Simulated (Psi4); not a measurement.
C₄H₄OSi (SMILES C#C[SiH](O)C#C), singlet, at a GFN2-xTB geometry; Psi4 with CAM-B3LYP/def2-SVPD.

The Psi4 input:
```
memory 2 GB

molecule mol {
0 1
Si   -0.379842    0.174111    0.520851
O    -1.178248    1.529906    0.101129
C    -0.749856   -1.223967   -0.644818
C    -0.995699   -2.131739   -1.392746
C     1.460243    0.407640    0.421529
C     2.650857    0.560333    0.366675
H    -0.858514   -0.062811    1.875453
H    -1.075136    1.946184   -0.749522
H    -1.209590   -2.926834   -2.048254
H     3.693733    0.693047    0.317542
}

set {
  basis def2-svpd
  reference rks
}

energy('cam-b3lyp')
print_variables()
```

The log (banner, timings and long lists left out):

```
   => Loading Basis Set <=

    Name: DEF2-SVPD
    Role: ORBITAL
    Keyword: BASIS

         ---------------------------------------------------------
                                   SCF
               by Justin Turney, Rob Parrish, Andy Simmonett
                          and Daniel G. A. Smith
                              RKS Reference
         ---------------------------------------------------------

  ==> Geometry <==

    Molecular point group: c1
    Full point group: C1

    Geometry (in Angstrom), charge = 0, multiplicity = 1:

       Center              X                  Y                   Z               Mass
    ------------   -----------------  -----------------  -----------------  -----------------
         SI          -0.374306272139     0.170612630087     0.514731133042    27.976926534650
         O           -1.172712272139     1.526407630087     0.095009133042    15.994914619570
         C           -0.744320272139    -1.227465369913    -0.650937866958    12.000000000000
         C           -0.990163272139    -2.135237369913    -1.398865866958    12.000000000000
         C            1.465778727861     0.404141630087     0.415409133042    12.000000000000
         C            2.656392727861     0.556834630087     0.360555133042    12.000000000000
         H           -0.852978272139    -0.066309369913     1.869333133042     1.007825032230
         H           -1.069600272139     1.942685630087    -0.755641866958     1.007825032230
         H           -1.204054272139    -2.930332369913    -2.054373866958     1.007825032230
         H            3.699268727861     0.689548630087     0.311422133042     1.007825032230

  Running in c1 symmetry.

  Rotational constants: A =      0.12567  B =      0.07313  C =      0.05038 [cm^-1]
  Rotational constants: A =   3767.48245  B =   2192.34665  C =   1510.45264 [MHz]
  Nuclear repulsion =  234.656161502501362

  Charge       = 0
  Multiplicity = 1
  Electrons    = 50
  Nalpha       = 25
  Nbeta        = 25

  ==> Algorithm <==

  SCF Algorithm Type is DF.
  DIIS enabled.
  MOM disabled.
  Fractional occupation disabled.
  Guess Type is SAD.
  Energy threshold   = 1.00e-06
  Density threshold  = 1.00e-06
  Integral threshold = 1.00e-12

  ==> Primary Basis <==

  Basis Set: DEF2-SVPD
    Blend: DEF2-SVPD
    Number of shells: 67
    Number of basis functions: 159
    Number of Cartesian functions: 171
    Spherical Harmonics?: true
    Max angular momentum: 2

  ==> DFT Potential <==

   => LibXC <=

    Version 7.1.2
    S. Lehtola, C. Steigemann, M. J. T. Oliveira, and M. A. L. Marques,  SoftwareX 7, 1–5 (2018) (10.1016/j.softx.2017.11.002)

   => Composite Functional: CAM-B3LYP <=

    CAM-B3LYP Hyb-GGA Exchange-Correlation Functional

    T. Yanai, D. P. Tew, and N. C. Handy,  Chem. Phys. Lett. 393, 51 (2004) (10.1016/j.cplett.2004.06.011)

    Deriv               =              1
    GGA                 =           TRUE
    Meta                =          FALSE

    Exchange Hybrid     =           TRUE
    MP2 Hybrid          =          FALSE

   => Exchange Functionals <=

    0.3500         Becke 88 [omega = 0.3300]
    0.4600   Short-range recipe for B88 functional - erf [omega = 0.3300]

   => Exact (HF) Exchange <=

    0.4600            HF,LR [omega = 0.3300]
    0.1900               HF

   => Correlation Functionals <=

    0.1900   Vosko, Wilk & Nusair (VWN5)
    0.8100   Lee, Yang & Parr

   => LibXC Density Thresholds  <==

    XC_HYB_GGA_XC_CAM_B3LYP:  1.00E-14

   => Molecular Quadrature <=

    Radial Scheme          =       TREUTLER
    Pruning Scheme         =           NONE
    Nuclear Scheme         =       TREUTLER

    Blocking Scheme        =         OCTREE
    BS radius alpha        =              1
    Pruning alpha          =              1
    Radial Points          =             75
    Spherical Points       =            302
    Total Points           =         217248
    Total Blocks           =           1669
    Max Points             =            256
    Max Functions          =            155
    Weights Tolerance      =       1.00E-15

   => Loading Basis Set <=

    Name: (DEF2-SVPD AUX)
    Role: JKFIT
    Keyword: DF_BASIS_SCF

  ==> Integral Setup <==

  SCF_SUBTYPE=INCORE selected. In-core MEM_DF algorithm will be used.
  Using in-core AOs.

  ==> MemDFJK: Density-Fitted J/K Matrices <==

    J tasked:                   Yes
    K tasked:                   Yes
    wK tasked:                  Yes
    Omega:                3.300E-01
    Algorithm:                 Core
    Schwarz Cutoff:           1E-12
    Mask sparsity (%):       2.8796
    Fitting Condition:        1E-10

   => Auxiliary Basis Set <=

  Basis Set: (DEF2-SVPD AUX)
    Blend: DEF2-UNIVERSAL-JKFIT
    Number of shells: 187
    Number of basis functions: 577
    Number of Cartesian functions: 684
    Spherical Harmonics?: true
    Max angular momentum: 4

  Minimum eigenvalue in the overlap matrix is 3.3907865871E-05.
  Reciprocal condition number of the overlap matrix is 3.9388430460E-06.
    Using symmetric orthogonalization.

  ==> Pre-Iterations <==

  SCF Guess: Superposition of Atomic Densities via on-the-fly atomic UHF (no occupation information).

   -------------------------
    Irrep   Nso     Nmo
   -------------------------
     A        159     159
   -------------------------
    Total     159     159
   -------------------------

  ==> Iterations <==

                           Total Energy        Delta E     RMS |[F,P]|

   @DF-RKS iter SAD:  -517.87266250236507   -5.17873e+02   0.00000e+00
   @DF-RKS iter   1:  -518.78895849441460   -9.16296e-01   5.19457e-03 ADIIS/DIIS
   @DF-RKS iter   2:  -518.79034938618611   -1.39089e-03   5.53413e-03 ADIIS/DIIS
   @DF-RKS iter   3:  -519.10091320905769   -3.10564e-01   8.79361e-04 ADIIS/DIIS
   @DF-RKS iter   4:  -519.10904663840961   -8.13343e-03   1.34056e-04 ADIIS/DIIS
   @DF-RKS iter   5:  -519.10924436408936   -1.97726e-04   6.49767e-05 DIIS
   @DF-RKS iter   6:  -519.10929102797752   -4.66639e-05   2.68621e-05 DIIS
   @DF-RKS iter   7:  -519.10930030940801   -9.28143e-06   3.00528e-06 DIIS
   @DF-RKS iter   8:  -519.10930047992588   -1.70518e-07   3.88526e-07 DIIS
  Energy and wave function converged.

  ==> Post-Iterations <==

   Electrons on quadrature grid:
      Ntotal   =   49.9999947619 ; deviation = -5.238e-06

    Orbital Energies [Eh]
    ---------------------

    Doubly Occupied:

[...]
      25A     -0.353448

    Virtual:

[...]
    Final Occupation by Irrep:
              A
    DOCC [    25 ]
    NA   [    25 ]
    NB   [    25 ]

  @DF-RKS Final Energy:  -519.10930047992588

   => Energetics <=

    Nuclear Repulsion Energy =            234.6561615025013623
    One-Electron Energy =               -1177.1759061496072718
    Two-Electron Energy =                 462.3224212213517603
    DFT Exchange-Correlation Energy =     -38.9119770541717287
    Empirical Dispersion Energy =           0.0000000000000000
    VV10 Nonlocal Energy =                  0.0000000000000000
    Total Energy =                       -519.1093004799258779

Computation Completed

Properties will be evaluated at   0.000000,   0.000000,   0.000000 [a0]

Properties computed using the SCF density matrix

 Multipole Moments:

 ------------------------------------------------------------------------------------
     Multipole            Electronic (a.u.)      Nuclear  (a.u.)        Total (a.u.)
 ------------------------------------------------------------------------------------

 L = 1.  Multiply by 2.5417464519 to convert [e a0] to [Debye]
 Dipole X            :         -0.1824003            0.5230335            0.3406331
 Dipole Y            :          0.2230475           -0.3305669           -0.1075194
 Dipole Z            :          0.0367625           -0.5782342           -0.5414717
 Magnitude           :                                                    0.6486778

 ------------------------------------------------------------------------------------

  Variable Map:
  ----------------------------------------------------------------------------
[...]
  Array Variable Map:
  ----------------------------------------------------------------------------
[...]
[...]
```
